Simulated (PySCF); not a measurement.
Gas-phase reaction: 3 SbF5 + Sb2 ⇌ 5 SbF3

Energies from PySCF, thermal terms from the rigid-rotor harmonic-oscillator model, ideal gas at 1 bar. † marks an energy on the PBE0/def2-TZVP geometry and frequencies. MP2 and CCSD(T) freeze the core. All species are closed-shell singlets. B3LYP is the form with VWN-RPA correlation. Sb: scalar-relativistic def2 core potential, no spin-orbit coupling. MP2 isn't extrapolated to the basis-set limit; its ΔH°(298 K) is -509.7 kJ in def2-SVP and -595.6 kJ in def2-TZVPP. CCSD(T) isn't extrapolated to the basis-set limit; its ΔH°(298 K) is -557.2 kJ in def2-SVP and -596.8 kJ in def2-TZVPP. The harmonic model lacks anharmonicity and excited electronic states, which grow with temperature; levels with a mode under 35 cm⁻¹ are left out. Soft modes under 120 cm⁻¹ make the harmonic entropy rough for SbF5.

ΔH° and ΔS° at 298 K: B3LYP/def2-TZVP† -756 kJ, 221 J/K; BLYP/def2-TZVP† -793 kJ, 221 J/K; CCSD(T)/def2-SVP† -557 kJ, 221 J/K; CCSD(T)/def2-TZVPP† -597 kJ, 221 J/K; MP2/def2-TZVPP† -596 kJ, 221 J/K.

Task: With the heat capacities included, give log10 K (1 bar) at 500, 600, 800, 1200, 1800 K from B3LYP/def2-TZVP†, BLYP/def2-TZVP†, CCSD(T)/def2-SVP†, CCSD(T)/def2-TZVPP†, MP2/def2-TZVPP†.

Result: 
```csv
T (K),B3LYP/def2-TZVP†,BLYP/def2-TZVP†,CCSD(T)/def2-SVP†,CCSD(T)/def2-TZVPP†,MP2/def2-TZVPP†
500,90.5,94.3,69.7,73.8,73.7
600,77.2,80.5,59.9,63.4,63.3
800,60.7,63.1,47.7,50.3,50.2
1200,44.0,45.6,35.3,37.1,37.0
1800,32.7,33.8,27.0,28.1,28.1
```
